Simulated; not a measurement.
Troubleshooting the program: a failed run on YMg6Sb (Amm2, 8 atoms in the cell). The aim is a self-consistent single point with DFT, PBEsol, plane waves, default PAW files made with PBE.

Cell that was meant: a = 5.0886 Å, b = 6.5756 Å, c = 6.5756 Å, α = 61.91°, β = 90.00°, γ = 90.00°.

Part of the input:

Input for the program:
```yaml
    - { symbol: Mg, position: [0.500000, 0.657370, 0.183430] }
    - { symbol: Mg, position: [0.500000, 0.168060, 0.168060] }
    - { symbol: Sb, position: [0.500000, 0.665110, 0.665110] }
    - { symbol: Mg, position: [0.462008, 0.173486, 0.171654] }
kpoints:
  mp_grid:
    grid: [3, 3, 3]
```

The program printed (abridged):

```
SCF iter   1: F=—  HF=-61951.814553 eV  |F-HF|=—  |Δ(HF+E_count)|=         —  Δρ=4.03e0  dr2=5.78e4  ethr=1.77e-3  ⟨swp⟩=93.0  Hψ=53994  notcnv=391  defer=434
all-band conjugate gradients solve this SCF's bands
preconditioner: auto → LDOS
SCF iter   2: F=—  HF=-35704.079755 eV  |F-HF|=—  |Δ(HF+E_count)|=    2.62e4  Δρ=3.04e0  dr2=3.42e4  ethr=1.77e-3  ⟨swp⟩=36.6  Hψ=26631  notcnv=0  defer=132
   [... lines left out ...]
SCF iter  15: F=—  HF=-19445.295285 eV  |F-HF|=—  |Δ(HF+E_count)|=   1.06e-4  Δρ=3.71e-5  dr2=2.33e-6  ethr=4.43e-8  ⟨swp⟩=3.6  Hψ=1740  notcnv=0
SCF iter  16: F=—  HF=-19445.295284 eV  |F-HF|=—  |Δ(HF+E_count)|=   3.40e-7  Δρ=8.19e-6  dr2=1.58e-7  ethr=2.43e-9  ⟨swp⟩=4.9  Hψ=2755  notcnv=0
SCF iter  17: F=-19445.295284 eV  HF=-19445.295284 eV  |F-HF|=5.54e-9  |Δ(HF+E_count)|=   1.84e-8  Δρ=2.44e-6  dr2=8.56e-9  ethr=1.04e-10  ⟨swp⟩=33.1  Hψ=11033  notcnv=0
Error: refused after 17 iterations: one_centre_occupation = 2.64e0 (threshold 2.00e0); read on the Mg atom at site 8 (counted from 0), in its partial waves of l = 1. The loop had accepted its state. The figure is how many electrons the atom's PAW partial-wave expansion lays in one spin orbital inside its sphere. Of a state that the partial waves describe, at an atom whose sphere does not reach far into another's, it is at most what a level can hold: about one, and more with the corrected tetrahedra; the threshold leaves room over one. Most likely the run has filled a ghost state, a level that the dataset's projectors bind and the atom lacks (a dataset that is sound under one [...]
```

Task: What is wrong, and how is it fixed?

Result: The fault is one atom entered twice. Two nuclei at or near one point give a huge ion-ion repulsion and overlapping cores, and the electron count is too high as well. To fix it, remove the duplicate atom. The run ended without a result after 17 iterations.

An input that runs soundly differs in these lines (not the only fix; some lines may just follow from the change or write a value another way):
```diff
-    - { symbol: Mg, position: [0.462008, 0.173486, 0.171654] }
```

With that input, the run converged in 7 iterations: free energy E − TS (on the zero of these files) -21676.6698 eV; Fermi level (on the code's own zero) 7.18 eV; pressure -1.12 GPa; largest force (vector length) 0.189 eV/Å (DFT, PBEsol, plane waves, default PAW files made with PBE).

On the sound input: the starting cell comes from a database of computed structures (which also holds hypothetical and non-ambient phases and stackings), without a prior relaxation at this level. Spin-orbit coupling is off. The program's pressure includes its estimate of the finite-basis (Pulay) stress. Without a gap this mesh is coarse (it stands for a supercell whose shortest vector is 15 Å).
